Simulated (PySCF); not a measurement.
Gas-phase reaction: 2 SiF3OH + 3 H2 ⇌ 2 SiH4 + 2 F2 + 2 FO

Energies from PySCF, thermal terms from the rigid-rotor harmonic-oscillator model, ideal gas at 1 bar. † marks an energy on the PBE0/def2-TZVP geometry and frequencies; other levels use their own. CCSD(T) freezes the core. 6-31G* has spherical d functions here. Open shells (unrestricted): FO (multiplicity 2, electronic degeneracy 4); the rest are closed-shell singlets. Spin-orbit splitting is ignored; it lowers the true energy and changes the entropy of FO. B3LYP is the form with VWN-RPA correlation. SiF3OH: computed as isolated molecules; such fragments, hydroxides, amides, oligomers or adducts are transient or little studied in the gas. CCSD(T) isn't extrapolated to the basis-set limit; its ΔH°(298 K) is 3076.7 kJ in def2-SVP and 3317.6 kJ in def2-TZVPP. The harmonic model lacks anharmonicity and excited electronic states, which grow with temperature; levels with a mode under 35 cm⁻¹ are left out. Internal rotation in SiF3OH is treated as a harmonic vibration of one conformer, which makes the entropy rough.

ΔH° and ΔS° at 298 K: B3LYP/6-31G* 3058 kJ, 217 J/K; B3LYP/def2-TZVP† 3216 kJ, 223 J/K; BLYP/def2-TZVP† 3093 kJ, 223 J/K; CCSD(T)/def2-TZVPP† 3318 kJ, 223 J/K; HF/6-31G* 3148 kJ, 221 J/K; HF/def2-TZVP† 3297 kJ, 223 J/K.

Task: With the heat capacities included, give log10 K (1 bar) at 500, 1400, 1800, 2000, 2500 K from B3LYP/6-31G*, B3LYP/def2-TZVP†, BLYP/def2-TZVP†, CCSD(T)/def2-TZVPP†, HF/6-31G*, HF/def2-TZVP†.

Result: 
| T (K) | B3LYP/6-31G* | B3LYP/def2-TZVP† | BLYP/def2-TZVP† | CCSD(T)/def2-TZVPP† | HF/6-31G* | HF/def2-TZVP† |
|---|---|---|---|---|---|---|
| 500 | -308.5 | -324.6 | -311.8 | -335.2 | -317.6 | -333.0 |
| 1400 | -104.4 | -109.9 | -105.3 | -113.7 | -107.6 | -112.9 |
| 1800 | -79.3 | -83.5 | -79.9 | -86.4 | -81.8 | -85.8 |
| 2000 | -70.5 | -74.3 | -71.0 | -76.9 | -72.7 | -76.4 |
| 2500 | -54.7 | -57.6 | -55.1 | -59.8 | -56.5 | -59.3 |
